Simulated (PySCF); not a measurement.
Gas-phase reaction: BF3 + H2 + BF → 2 BHF2

Method: PySCF energies (xtb for GFN2) plus ideal-gas RRHO corrections (1 bar). Table values come from the NASA 1993 polynomials. † marks an energy on the PBE0/def2-TZVP geometry and frequencies; other levels use their own. MP2 and CCSD(T) freeze the core. All species are closed-shell singlets. For this reaction the table lies outside the span of B3LYP, CCSD(T), M06-2X, MP2, PBE0, r2SCAN, ωB97M-V, ωB97X-V in their largest bases here; which side is off was not settled. MP2 isn't extrapolated to the basis-set limit. CCSD(T) isn't extrapolated to the basis-set limit. The table's entry may be an old estimate for BF, BHF2 (not checked at source).

```csv
level,"ΔH°(298 K), kJ"
table,-216.2
CCSD(T)/def2-SVP†,(withheld)
GFN2-xTB,(withheld)
HF/def2-TZVP†,-225.6
M06-2X/def2-TZVP†,-235.8
MP2/def2-TZVPP†,-241.8
PBE/def2-SVP,(withheld)
PBE0/def2-QZVP†,(withheld)
PBE0/def2-SVP†,-265.7
PBE0/def2-TZVP,-252.0
r2SCAN/def2-TZVP†,-249.3
ωB97X-V/def2-TZVP†,-243.9
```

Problem. Fill in the missing entries.

Solution. 
- CCSD(T)/def2-SVP†, ΔH°(298 K), kJ: -229.4
- GFN2-xTB, ΔH°(298 K), kJ: -387.6
- PBE/def2-SVP, ΔH°(298 K), kJ: -259.2
- PBE0/def2-QZVP†, ΔH°(298 K), kJ: -251.6
